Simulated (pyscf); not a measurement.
H₃C–GaH–OH + HO–SiH₂–SiH₃ -> HO–GaH–OH + H₃C–SiH₂–SiH₃ (four-centre exchange; singlet surface; C–Ga, O–Si broken, Ga–O, C–Si formed). Single points on ωB97X-D3(BJ)/def2-SVP structures (PySCF, gas phase). Energies in kcal/mol from the separated reactants.

```
level                   barrier  reaction energy
----------------------  -------  ---------------
ωB97X-D3(BJ)/def2-TZVP     17.8             +2.0
r²SCAN/def2-TZVP           20.8             +1.6
PBE0-D3(BJ)/def2-TZVP      19.6             +1.6
M06-2X/def2-TZVP              …                …
ωB97M-D3(BJ)/def2-TZVP        …             +2.4
HF/def2-TZVP               41.0             +3.2
```

Question: What belongs in the gaps?

Answer: 
- M06-2X/def2-TZVP, barrier: 19.0
- M06-2X/def2-TZVP, reaction energy: +1.8
- ωB97M-D3(BJ)/def2-TZVP, barrier: 22.4

The functionals in the table span 4.5 kcal/mol in this barrier, from ωB97X-D3(BJ) to ωB97M-D3(BJ)/def2-TZVP. On the reactant side the descent ends in an adduct with a Ga–O contact (not fully relaxed), 15.4 kcal/mol under the separated species and 33.2 kcal/mol under the saddle at ωB97X-D3(BJ)/def2-TZVP. What is counted as formed (Ga–O) is already present as a longer contact in the reactant adduct; forming that adduct is a step of its own. HO–SiH₂–SiH₃ lies 27.0 kcal/mol over its isomer H₃Si–O–SiH₃ (electronic energy, ωB97M-D3(BJ)/def2-TZVP). One saddle was located; it need not be the lowest between these sides. Elements up to Kr have no core potential and no relativistic terms here.
